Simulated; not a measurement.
Related cells compared by their band gap.

Cell A: a sheet of composition CuH, 2 atoms, square cell of 2.49 Å (6.2 Å²), symmetry P4/mmm, 0.0 Å thick under 16 Å of vacuum, in-plane vectors relaxed; planes from bottom to top: CuH, all atoms in one plane; a model cell; spin state with PBE: run without spin, k-point mesh 12×12×1.
```
CELL_PARAMETERS angstrom
      2.48968     0.00000     0.00000
      0.00000     2.48968     0.00000
      0.00000     0.00000    16.00000
ATOMIC_POSITIONS crystal
  Cu 0.00000 0.00000 0.50000
  H  0.50000 0.50000 0.50000
```

Cell B: a sheet of composition CuH, 2 atoms, hexagonal cell of 2.81 Å (6.9 Å²), symmetry P-6m2, 0.0 Å thick under 16 Å of vacuum, in-plane vectors relaxed; planes from bottom to top: CuH, all atoms in one plane; a model cell; spin state with PBE: run without spin, k-point mesh 18×18×1.
```xyz
2
Lattice="2.8128 0.0000 0.0000 -1.4064 2.4359 0.0000 0.0000 0.0000 16.0000" Properties=species:S:1:pos:R:3 pbc="T T T"
Cu     0.0000     1.6240     8.0000
H      1.4064     0.8120     8.0000
```

Plane-wave PAW calculations with the program, its default PAW set, cutoff 500 eV. The structures are at rest with PBE; other levels are single points on them. Neutral cells; Fermi-Dirac smearing of at most 0.05 eV in the solids, energies taken to zero width. The lattices are those relaxed with PBE, so at other levels the solids can be strained. A dispersion term ran beside these levels; it doesn't touch the electrons. Gaps are highest filled to lowest empty Kohn-Sham level on the run's k-point mesh, states of defects and surfaces included; edges off the mesh make the true gap smaller, and under 0.08 eV counts as none.

**Question.** Predict the band gap (eV) of each cell with r2SCAN.

**Answer.** 
| system | r2SCAN |
|---|---|
| A | 0.46 |
| B | none |

With r2SCAN the value of A exceeds that of B by 0.46 eV.
